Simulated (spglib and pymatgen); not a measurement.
**ErCuPbS3 in Cmc2₁**

```cif
data_Cu4Er4Pb4S12
_chemical_formula_sum 'Er4 Cu4 Pb4 S12'
_space_group_name_H-M_alt 'Cmc21'
_space_group_IT_number 36
_space_group_name_Hall 'C 2c -2'
_cell_length_a 3.91910
_cell_length_b 13.08206
_cell_length_c 10.15246
_cell_angle_alpha 90.000
_cell_angle_beta 90.000
_cell_angle_gamma 90.000
loop_
_space_group_symop_operation_xyz
  'x, y, z'
  '-x, -y, z+1/2'
  '-x, y, z'
  'x, -y, z+1/2'
  'x+1/2, y+1/2, z'
  '-x+1/2, -y+1/2, z+1/2'
  '-x+1/2, y+1/2, z'
  'x+1/2, -y+1/2, z+1/2'
loop_
_atom_site_label
_atom_site_type_symbol
_atom_site_symmetry_multiplicity
_atom_site_Wyckoff_symbol
_atom_site_fract_x
_atom_site_fract_y
_atom_site_fract_z
_atom_site_occupancy
Er1 Er 4 a 0.00000 0.00328 0.50175 1
Cu1 Cu 4 a 0.00000 0.46693 0.25048 1
Pb1 Pb 4 a 0.00000 0.74820 0.27376 1
S1 S 4 a 0.00000 0.36224 0.06492 1
S2 S 4 a 0.00000 0.36441 0.43653 1
S3 S 4 a 0.00000 0.07290 0.24996 1
```

Question: How many optical modes are there at Γ, of which symmetry, and which show in IR and Raman spectra?

Answer: Point group mm2, 12 atoms in the primitive cell, 36 modes. Γ = 12A1 + 6A2 + 6B1 + 12B2. Acoustic: A1 + B1 + B2. IR active: 11A1 + 5B1 + 11B2. Raman active: 11A1 + 6A2 + 5B1 + 11B2. Silent: none. (Labels as in phonopy's character tables, standard setting.)

Structure: Materials Project mp-1225628, relaxed with DFT. By spglib and pymatgen, symprec 0.01 Å.
